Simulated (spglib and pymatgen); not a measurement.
Space group P-6m2 (No. 187); a = 4.123 Å, b = 4.123 Å, c = 3.961 Å, α = 90.00°, β = 90.00°, γ = 120.00°

```
atom  site  symmetry       x       y       z
----  ----  --------  ------  ------  ------
Gd      1a      -6m2  0.0000  0.0000  0.0000
P       1f      -6m2  0.6667  0.3333  0.5000
Pt      1d      -6m2  0.3333  0.6667  0.5000
```

**Question.** List the spots of the zero-order Laue zone for the beam along [211].

**Answer.** one of each Friedel pair, out to 0.97 1/Å (kinematic intensities, thin crystal, no double diffraction; above 0.5 % of the strongest):

```
hkl      g (1/Å)  d (Å)  I (%)
-------  -------  -----  -----
1 -1 -1    0.377  2.652     81
0 1 -1     0.377  2.652     81
1 -2 0     0.485  2.062    100
1 0 -2     0.577  1.732    5.7
2 -2 -2    0.754  1.326    3.8
0 2 -2     0.754  1.326    3.8
2 -3 -1    0.783  1.278     22
1 -3 1     0.783  1.278     22
2 -1 -3    0.899  1.112    0.8
1 1 -3     0.899  1.112    0.8
2 -4 0     0.970  1.031     23
```

The structure is the DFT-relaxed one (GGA, GGA+U or r2SCAN) of Materials Project entry mp-16340. (spglib and pymatgen; tolerance 0.01 Å.)
